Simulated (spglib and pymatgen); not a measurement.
# PbF3 in P4₂/mcm

Space group P4₂/mcm (No. 132); a = 5.342 Å, b = 5.342 Å, c = 8.878 Å, α = 90.00°, β = 90.00°, γ = 90.00°

| atom | site | symmetry | x | y | z |
|---|---|---|---|---|---|
| Pb | 2d | -42m | 0.5000 | 0.5000 | 0.2500 |
| Pb | 2a | m.mm | 0.0000 | 0.0000 | 0.0000 |
| F | 8o | ..m | 0.2031 | 0.2031 | 0.1575 |
| F | 4j | m.2m | 0.2805 | 0.2805 | 0.5000 |

In the conventional cell, repeated periodically, the F atom at (0.2805, 0.2805, 0.5000) of the first cell is removed; no atom relaxes.

Question: What space group results, and how do the sites split?

Answer: Orthorhombic, point group mm2 (order 4, from 16), Pearson symbol oS30. Sites in one of the equivalent settings:

Space group Amm2 (No. 38); a = 8.8780 Å, b = 7.5551 Å, c = 7.5551 Å, α = 90.00°, β = 90.00°, γ = 90.00°

```csv
atom,site,symmetry,x,y,z
Pb,4c,.m.,0.2500,0.0000,0.5000
Pb,2b,mm2,0.5000,0.5000,0.5000
Pb,2a,mm2,0.0000,0.0000,0.0000
F,8f,1,0.3425,0.2031,0.0000
F,4c,.m.,0.1575,0.0000,0.2031
F,4c,.m.,0.1575,0.0000,0.7969
F,4d,m..,0.0000,0.2805,0.0000
F,2b,mm2,0.5000,0.5000,0.2195
```

Structure: Materials Project mp-20652, relaxed with DFT. Worked out with spglib and pymatgen to 0.01 Å.
